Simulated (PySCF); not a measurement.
C₂H₃BO₃, SMILES O=C1COB1O. Atoms are numbered in the order given.

```xyz
9

O     -1.3133     1.6150     0.0000
C     -0.4240     0.8037     0.0000
C      1.1218     0.9379     0.0000
O      1.2767    -0.5157     0.0000
B     -0.0731    -0.7878     0.0000
O     -0.6313    -2.0121     0.0000
H      1.5599     1.3900     0.9047
H      1.5599     1.3900    -0.9047
H     -1.5987    -1.9891     0.0000
```
Charge 0, spin multiplicity 1.

Coordinates come from a TPSSh-D3(BJ)/def2-SVP optimisation. The structure was generated by enumeration, and PubChem lists no compound with its InChIKey, so it may never have been made. Other conformers were not sampled.

These are PBE/def2-TZVP in PySCF values and carry that method's errors.

ESP charges are fitted to the potential on shells at 1.4 to 2.0 van der Waals radii. Atomic charges (e):

```json
[
 {"atom": "O1", "Mulliken": "-0.20", "ESP fit": "-0.43"},
 {"atom": "C2", "Mulliken": "0.02", "ESP fit": "0.38"},
 {"atom": "C3", "Mulliken": "…", "ESP fit": "-0.13"},
 {"atom": "O4", "Mulliken": "…", "ESP fit": "-0.28"},
 {"atom": "B5", "Mulliken": "0.19", "ESP fit": "0.34"},
 {"atom": "O6", "Mulliken": "-0.33", "ESP fit": "-0.50"},
 {"atom": "H7", "Mulliken": "…", "ESP fit": "0.12"},
 {"atom": "H8", "Mulliken": "…", "ESP fit": "0.12"},
 {"atom": "H9", "Mulliken": "…", "ESP fit": "0.38"}
]
```

### Question
Fill in the missing entries. (The exact figures need the calculation; the answer reports its results.)

### Answer

- C3, Mulliken: 0.00
- O4, Mulliken: -0.24
- H7, Mulliken: 0.12
- H8, Mulliken: 0.12
- H9, Mulliken: 0.33

Computed Mayer and Wiberg (Löwdin basis) orders of the bonds:
```
bond   Mayer  Wiberg
-----  -----  ------
O1–C2   2.13    2.76
C2–C3   0.89    1.12
C3–O4   0.98    1.27
C2–B5   0.97    1.03
O4–B5   1.29    1.79
B5–O6   1.40    2.07
C3–H7   0.92    0.88
C3–H8   0.92    0.88
O6–H9   0.87    0.93
```
